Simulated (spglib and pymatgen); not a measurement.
Er7CoI12 structure problem

This cell was written in a non-standard basis with a shifted origin.

```yaml
crystal:
  lattice:
    - [0.00000, 17.77708, 3.58570]
    - [0.00000, 8.88854, -3.58570]
    - [-7.69770, -4.44427, 7.17139]
  atoms:
    - { symbol: Co, position: [0.80261, 0.08223, 0.50932] }
    - { symbol: Er, position: [0.71116, 0.00059, 0.31456] }
    - { symbol: Er, position: [0.82428, 0.84413, 0.57910] }
    - { symbol: Er, position: [0.51640, 0.72443, 0.77386] }
    - { symbol: Er, position: [0.30261, 0.08223, 0.50932] }
    - { symbol: Er, position: [0.08882, 0.44003, 0.24478] }
    - { symbol: Er, position: [0.89406, 0.16387, 0.70408] }
    - { symbol: Er, position: [0.78094, 0.32033, 0.43954] }
    - { symbol: I, position: [0.47846, 0.57512, 0.90438] }
    - { symbol: I, position: [0.96282, 0.83999, 0.81496] }
    - { symbol: I, position: [0.33676, 0.78647, 0.58750] }
    - { symbol: I, position: [0.41494, 0.16321, 0.73678] }
    - { symbol: I, position: [0.64240, 0.32447, 0.20368] }
    - { symbol: I, position: [0.87352, 0.49088, 0.66473] }
    - { symbol: I, position: [0.26846, 0.37799, 0.43114] }
    - { symbol: I, position: [0.12676, 0.58934, 0.11426] }
    - { symbol: I, position: [0.19028, 0.00125, 0.28186] }
    - { symbol: I, position: [0.73170, 0.67358, 0.35391] }
    - { symbol: I, position: [0.57629, 0.92993, 0.05979] }
    - { symbol: I, position: [0.02893, 0.23453, 0.95885] }
```

Find the space group, the conventional cell and the occupied Wyckoff positions.

Trigonal, point group -3, Pearson symbol hR20; the primitive cell holds 20 atoms. Sites, in one of the equivalent choices of origin:

Space group R-3, hexagonal axes (No. 148); a = b = 15.395 Å, c = 10.757 Å, α = β = 90.00°, γ = 120.00°

```json
[
 {"atom": "Er", "site": "3b", "symmetry": "-3.", "x": "0.0000", "y": "0.0000", "z": "0.5000"},
 {"atom": "Er", "site": "18f", "symmetry": "1", "x": "0.1531", "y": "0.0417", "z": "0.1331"},
 {"atom": "Co", "site": "3a", "symmetry": "-3.", "x": "0.0000", "y": "0.0000", "z": "0.0000"},
 {"atom": "I", "site": "18f", "symmetry": "1", "x": "0.1279", "y": "0.1777", "z": "0.3379"},
 {"atom": "I", "site": "18f", "symmetry": "1", "x": "0.3152", "y": "0.2353", "z": "0.0090"}
]
```

Coordinates from mp-1105583 of the Materials Project (computed, not measured). Worked out with spglib and pymatgen to 0.01 Å.
